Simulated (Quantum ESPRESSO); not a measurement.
Output of a Quantum ESPRESSO run (abridged):

```
     file Lu.pbe-spdn-kjpaw_psl.1.0.0.UPF: wavefunction(s)  5S 5P 5D renormalized
     file Si.pbe-n-kjpaw_psl.1.0.0.UPF: wavefunction(s)  3S 3P renormalized
     G-vector sticks info
     --------------------
     sticks:   dense  smooth     PW     G-vecs:    dense   smooth      PW
     Sum        3503    1745    533                87079    30771    5143

     bravais-lattice index     =            0
     lattice parameter (alat)  =      11.0531  a.u.
     unit-cell volume          =     644.5193 (a.u.)^3
     number of atoms/cell      =            4
     number of atomic types    =            2
     number of electrons       =        37.00
     number of Kohn-Sham states=           23
     kinetic-energy cutoff     =      50.0000  Ry
     charge density cutoff     =     400.0000  Ry
     scf convergence threshold =      1.0E-10
     mixing beta               =       0.7000
     number of iterations used =            8  plain     mixing
     Exchange-correlation= PBESOL
                           (   1   4  10   8   0   0   0)

     crystal axes: (cart. coord. in units of alat)
               a(1) = (  -0.375201   0.375201   0.847613 )
               a(2) = (   0.375201  -0.375201   0.847613 )
               a(3) = (   0.375201   0.375201  -0.847613 )

     reciprocal axes: (cart. coord. in units 2 pi/alat)
               b(1) = (  0.000000  1.332619  0.589892 )
               b(2) = (  1.332619  0.000000  0.589892 )
               b(3) = (  1.332619  1.332619  0.000000 )

     ./Lu.pbe-spdn-kjpaw_psl.1.0.0.UPF
     Pseudo is Projector augmented-wave + core cor, Zval = 11.0
     Shape of augmentation charge: PSQ
     Using radial grid of 1271 points,  6 beta functions with:
     Q(r) pseudized with 0 coefficients

     ./Si.pbe-n-kjpaw_psl.1.0.0.UPF
     Pseudo is Projector augmented-wave + core cor, Zval =  4.0
     Shape of augmentation charge: PSQ
     Using radial grid of 1141 points,  6 beta functions with:
     Q(r) pseudized with 0 coefficients

     atomic species   valence    mass     pseudopotential
     Lu               11.00   174.96680     Lu( 1.00)
     Si                4.00    28.08500     Si( 1.00)

     No symmetry found

   Cartesian axes

     site n.     atom                  positions (alat units)
         1        Lu     tau(   1) = (  -0.0006667   0.3734543   0.4217275  )
         2        Lu     tau(   2) = (   0.3777192  -0.0020674   0.4210283  )
         3        Lu     tau(   3) = (  -0.0014179   0.0007005   0.8482670  )
         4        Si     tau(   4) = (  -0.0004345   0.0031134   0.0042059  )

     number of k points=   137  Gaussian smearing, width (Ry)=  0.0037

     Number of k-points >= 100: set verbosity='high' to print them.

     Dense  grid:    87079 G-vectors     FFT dimensions: (  72,  72,  72)

     Smooth grid:    30771 G-vectors     FFT dimensions: (  50,  50,  50)

     Initial potential from superposition of free atoms

     starting charge      36.9523, renormalised to      37.0000

     Self-consistent Calculation

     iteration #  1     ecut=    50.00 Ry     beta= 0.70
     Davidson diagonalization with overlap
     ethr =  1.00E-02,  avg # of iterations =  2.0

     Threshold (ethr) on eigenvalues was too large:
     Diagonalizing with lowered threshold

     Davidson diagonalization with overlap
     ethr =  1.44E-04,  avg # of iterations =  3.1

     total energy              =   -2021.57616846 Ry
     estimated scf accuracy    <       0.05880755 Ry

     iteration #  2     ecut=    50.00 Ry     beta= 0.70
     Davidson diagonalization with overlap
     ethr =  1.59E-04,  avg # of iterations =  2.0

     total energy              =   -2021.58263657 Ry
     estimated scf accuracy    <       0.00684275 Ry

     iteration #  3     ecut=    50.00 Ry     beta= 0.70
     Davidson diagonalization with overlap
     ethr =  1.85E-05,  avg # of iterations =  4.6

     total energy              =   -2021.58398972 Ry
     estimated scf accuracy    <       0.00514349 Ry

   [... 6 blocks of this kind left out ...]

     iteration # 10     ecut=    50.00 Ry     beta= 0.70
     Davidson diagonalization with overlap
     ethr =  1.34E-11,  avg # of iterations =  2.6

     total energy              =   -2021.58516062 Ry
     estimated scf accuracy    <          1.2E-09 Ry

     iteration # 11     ecut=    50.00 Ry     beta= 0.70
     Davidson diagonalization with overlap
     ethr =  3.22E-12,  avg # of iterations =  3.8

     End of self-consistent calculation

     Number of k-points >= 100: set verbosity='high' to print the bands.

     the Fermi energy is    10.8844 ev

!    total energy              =   -2021.58516062 Ry
     estimated scf accuracy    <          1.1E-11 Ry
     smearing contrib. (-TS)   =      -0.00032638 Ry
     internal energy E=F+TS    =   -2021.58483423 Ry

     The total energy is F=E-TS. E is the sum of the following terms:
     one-electron contribution =     -57.95061153 Ry
     hartree contribution      =      43.44926147 Ry
     xc contribution           =    -172.93826461 Ry
     ewald contribution        =    -191.15917011 Ry
     one-center paw contrib.   =   -1642.98604946 Ry

     convergence has been achieved in  11 iterations

     Forces acting on atoms (cartesian axes, Ry/au):

     atom    1 type  1   force =     0.00359168    0.00098291    0.00258493
     atom    2 type  1   force =    -0.00530738    0.00188038    0.00255722
     atom    3 type  1   force =     0.00166702   -0.00071648   -0.00373931
     atom    4 type  2   force =     0.00004868   -0.00214681   -0.00140284

     Total force =     0.009091     Total SCF correction =     0.000008

          total   stress  (Ry/bohr**3)                   (kbar)     P=      -36.67
  -0.00026382   0.00000002   0.00001073          -38.81        0.00        1.58
   0.00000002  -0.00025895   0.00000216            0.00      -38.09        0.32
   0.00001073   0.00000216  -0.00022503            1.58        0.32      -33.10

   JOB DONE.
```

Problem. Write an input that gives this output.

Solution. Other spellings and defaults could give the same log, and not every line can be read from it. The input that was run (DFT, PBEsol, plane waves, PSlibrary PAW (PBE) pseudopotentials):

```fortran
&CONTROL
  calculation = 'scf',
  prefix = 'pwscf',
  outdir = './out',
  pseudo_dir = './',
  tprnfor = .true.,
  tstress = .true.,
/
&SYSTEM
  ibrav = 0,
  nat = 4,
  ntyp = 2,
  ecutwfc = 50,
  ecutrho = 400,
  occupations = 'smearing',
  smearing = 'gaussian',
  degauss = 0.0036749,
  input_dft = 'pbesol',
/
&ELECTRONS
  conv_thr = 1.0d-10,
/
ATOMIC_SPECIES
Lu   174.9668  Lu.pbe-spdn-kjpaw_psl.1.0.0.UPF
Si    28.0850  Si.pbe-n-kjpaw_psl.1.0.0.UPF
CELL_PARAMETERS {angstrom}
  -2.1945650000     2.1945650000     4.9577250000
   2.1945650000    -2.1945650000     4.9577250000
   2.1945650000     2.1945650000    -4.9577250000
ATOMIC_POSITIONS {crystal}
Lu    0.7464460000    0.2478850000    0.4967840000
Lu    0.2456060000    0.7517170000    0.5006010000
Lu    0.5013190000    0.4984960000   -0.0009560000
Si    0.0066300000    0.0019020000    0.0035700000
K_POINTS {automatic}
4 4 5  0 0 0
```

The starting cell comes from a database of computed structures (which also holds hypothetical and non-ambient phases and stackings), without a prior relaxation at this level. Its atoms were displaced at random from the sites of space group no. 139. With a pressure of about -4 GPa the cell is away from its equilibrium volume at this level.
